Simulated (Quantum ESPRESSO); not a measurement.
```
LuIO
1.0
    3.79991     0.00000     0.00000
    0.00000     3.79991     0.00000
    0.00000     0.00000     9.53242
Lu I O
2 2 2
Cartesian
  0.00000   1.89995   3.61642
  1.89995   0.00000   5.91600
  1.89995   0.00000   1.71408
  0.00000   1.89995   7.81834
  0.00000   0.00000   4.76621
  1.89995   1.89995   4.76621
```
The cell was made here from a computed Materials Project entry: strained by +2 % along the unique axis and by -1 % across it, atoms relaxed (PBE without dispersion, pw.x of a modified build of Quantum ESPRESSO, symmetry kept). The parent is LuIO in P4/nmm; whether this form has been observed was not checked. Stability against distortions was not tested. The layers lie 3.4 Å apart; this gap hangs on dispersion, and neither it nor the stacking was checked against the measured crystal. The run has no spin polarisation.

A lattice sum over point charges, one formal value an element (Lu +3, I -1, O -2), with no Sternheimer factor, costs far less than a self-consistent run. Taken along the main axis of each site's self-consistent tensor, it gives:

| site | V along that axis, point charges (a.u.) |
|---|---|
| Lu (atoms 1, 2) | 0.006 |
| I (atoms 3, 4) | -0.005 |
| O (atoms 5, 6) | 0.006 |

How do the values of a PBE PAW density (pw.x of Quantum ESPRESSO, JTH datasets) with the all-electron reconstruction of Petrilli and co-workers compare?


```csv
site,"Vzz, PAW (a.u.)",PAW over point charges
Lu,1.539,250
I,-0.346,73
O,0.193,33
```
  Cores are frozen. Against all-electron runs on small test molecules, this scheme's |Vzz| missed by −2 to +6 % on O. Lu, I had no test against all-electron runs. Spin–orbit coupling is left out, a limit on Lu, I.
